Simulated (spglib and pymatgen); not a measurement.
## Ca₄Mn₂O₇ structure problem

```cif
data_Ca16Mn8O28
_chemical_formula_sum 'Ca16 Mn8 O28'
_space_group_name_H-M_alt 'Cmce'
_space_group_IT_number 64
_space_group_name_Hall '-C 2ac 2'
_cell_length_a 12.33387
_cell_length_b 5.42212
_cell_length_c 10.10107
_cell_angle_alpha 90.000
_cell_angle_beta 90.000
_cell_angle_gamma 90.000
loop_
_space_group_symop_operation_xyz
  'x, y, z'
  '-x, -y, -z'
  '-x+1/2, -y, z+1/2'
  'x+1/2, y, -z+1/2'
  'x, -y, -z'
  '-x, y, z'
  '-x+1/2, y, -z+1/2'
  'x+1/2, -y, z+1/2'
  'x+1/2, y+1/2, z'
  '-x+1/2, -y+1/2, -z'
  '-x, -y+1/2, z+1/2'
  'x, y+1/2, -z+1/2'
  'x+1/2, -y+1/2, -z'
  '-x+1/2, y+1/2, z'
  '-x, y+1/2, -z+1/2'
  'x, -y+1/2, z+1/2'
loop_
_atom_site_label
_atom_site_type_symbol
_atom_site_symmetry_multiplicity
_atom_site_Wyckoff_symbol
_atom_site_fract_x
_atom_site_fract_y
_atom_site_fract_z
_atom_site_occupancy
Ca1 Ca 16 g 0.34780 0.29310 0.12520 1
Mn1 Mn 8 f 0.00000 0.26770 0.12470 1
O1 O 4 a 0.00000 0.00000 0.00000 1
O2 O 8 f 0.00000 0.08740 0.30700 1
O3 O 16 g 0.16110 0.26130 0.12020 1
```

### Question
Which lines does a powder of this crystal give with Cu Kα radiation (λ = 1.54184 Å)?

### Answer
Simulated powder pattern, Cu Kα, λ = 1.54184 Å (kinematic, ideal powder, no thermal factors, no anomalous dispersion; the 30 strongest lines at most, above 1 %, up to 2θ = 90°):

```tsv
2θ (°)	I/Imax (%)	hkl
14.36	32	(200)
25.16	9.8	(112)
28.65	3.4	(311)
32.12	3.4	(113)
32.58	100	(312)
33.04	56	(020)
34.25	4.0	(021)
35.55	58	(004)
38.33	10	(313)
42.83	6.1	(023)
44.05	38	(600)
44.14	14	(512)
45.44	3.7	(421)
49.32	43	(024)
54.43	4.6	(132)
56.15	18	(620)
56.35	6.8	(331)
57.84	22	(604)+(116)
58.72	14	(332)
61.97	19	(316)
66.78	5.2	(532)
68.25	24	(624)
69.32	3.3	(040)
69.83	4.2	(516)
70.03	3.5	(041)
73.74	5.6	(912)
75.26	5.1	(008)+(534)
80.40	3.8	(044)
81.58	3.4	(336)
84.68	6.3	(028)
```

Coordinates from mp-18952 of the Materials Project (computed, not measured). By spglib and pymatgen, symprec 0.01 Å.
